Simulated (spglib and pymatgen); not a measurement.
A powder of Dy(Mo3S4)2 is trigonal.

Simulated powder pattern, Fe Kα, λ = 1.93735 Å (kinematic, ideal powder, no thermal factors, no anomalous dispersion; the 18 strongest lines at most, above 1 %, up to 2θ = 90°):

```tsv
2θ (°)	I/Imax (%)
17.20	94
24.30	91
24.52	77
29.74	30
30.11	39
38.91	28
39.20	90
43.03	73
52.84	66
53.52	99
56.26	73
56.59	41
59.50	100
65.54	23
67.98	17
68.27	20
78.78	36
83.55	26
```

Problem. Index the lines and give the lattice centring and cell parameters.

Solution. Centring R, a = 9.1226 Å, b = 9.1226 Å, c = 11.3237 Å, α = 90.00°, β = 90.00°, γ = 120.00°. Lines: 17.20° (1 0 -1 1), 24.30° (0 1 -1 2), 24.52° (1 1 -2 0), 29.74° (0003), 30.11° (0 2 -2 1), 38.91° (2 -1 -1 3)+(1 1 -2 3), 39.20° (2 1 -3 1)+(3 -1 -2 1), 43.03° (1 2 -3 2)+(3 -2 -1 2), 52.84° (0 1 -1 5), 53.52° (1 3 -4 1)+(4 -3 -1 1), 56.26° (3 -1 -2 4)+(2 1 -3 4), 56.59° (4 -1 -3 2)+(3 1 -4 2), 59.50° (2 2 -4 3)+(4 -2 -2 3), 65.54° (3 2 -5 1)+(5 -2 -3 1), 67.98° (4 -3 -1 4)+(1 3 -4 4), 68.27° (2 3 -5 2)+(5 -3 -2 2), 78.78° (5 -2 -3 4)+(3 2 -5 4), 83.55° (2 2 -4 6)+(4 -2 -2 6). The structure behind the pattern has space group R-3, hexagonal axes (No. 148); the lines alone need not fix it.

The structure is the DFT-relaxed one (GGA, GGA+U or r2SCAN) of Materials Project entry mp-1103518. (spglib and pymatgen; tolerance 0.01 Å.)
